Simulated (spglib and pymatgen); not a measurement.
Ni21(SnB3)2 in Fm-3m

Space group Fm-3m (No. 225); a = b = c = 10.4871 Å, α = β = γ = 90.00°

```json
[
 {"atom": "Ni", "site": "48i", "symmetry": "m.m2", "x": "0.1681", "y": "0.1681", "z": "0.5000"},
 {"atom": "Ni", "site": "32f", "symmetry": ".3m", "x": "0.1147", "y": "0.1147", "z": "0.1147"},
 {"atom": "Ni", "site": "4b", "symmetry": "m-3m", "x": "0.5000", "y": "0.5000", "z": "0.5000"},
 {"atom": "Sn", "site": "8c", "symmetry": "-43m", "x": "0.2500", "y": "0.2500", "z": "0.2500"},
 {"atom": "B", "site": "24e", "symmetry": "4m.m", "x": "0.0000", "y": "0.0000", "z": "0.2276"}
]
```

Question: Decompose the zone-centre vibrations into irreducible representations and say which are IR or Raman active.

Answer: Point group m-3m, 29 atoms in the primitive cell, 87 modes. Γ = 3A1g + A2g + 4Eg + 4T1g + 6T2g + 2A2u + 2Eu + 9T1u + 4T2u. Acoustic: T1u. IR active: 8T1u. Raman active: 3A1g + 4Eg + 6T2g. Silent: A2g + 4T1g + 2A2u + 2Eu + 4T2u. (Labels as in phonopy's character tables, standard setting.)

Coordinates from mp-21573 of the Materials Project (computed, not measured). By spglib and pymatgen, symprec 0.01 Å.
